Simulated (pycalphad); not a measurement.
All values are pycalphad results on the COST 507 light-alloy database (1999) (1 atm), not direct measurements. These are 1990s assessments: newer ones move some temperatures and phases. Amounts are mole fractions of atoms.

**Question.** Compare equilibrium and Scheil-Gulliver solidification of Sn-1.65Zn-82Al (at.%).

**Answer.** Both start at the liquidus, 597 °C. In full equilibrium the last liquid goes at 216 °C (range 381 K), and at 177 °C the alloy holds fcc + bct (Sn). With no diffusion in the solid (Scheil-Gulliver, steps of 2 K) the liquid lasts to an invariant point at 197 °C (range 400 K), where the last 0.07 of it freezes; the solid then holds fcc 0.83, bct (Sn) 0.16, hcp (Zn) 0.01.

```tsv
last step ahead of the change, T (°C)	liquid left there	liquid composition there (at.%)	solids forming below it
597	1.00	1.7 Zn, 82.0 Al	fcc
215	0.17	5.9 Zn, 1.5 Al	bct (Sn) + fcc
197	0.07	13.4 Zn, 1.2 Al	bct (Sn) + fcc + hcp (Zn)
```
Solids once formed stay as they are in this model, so peritectic reactions do not proceed; the changes are located to one step.
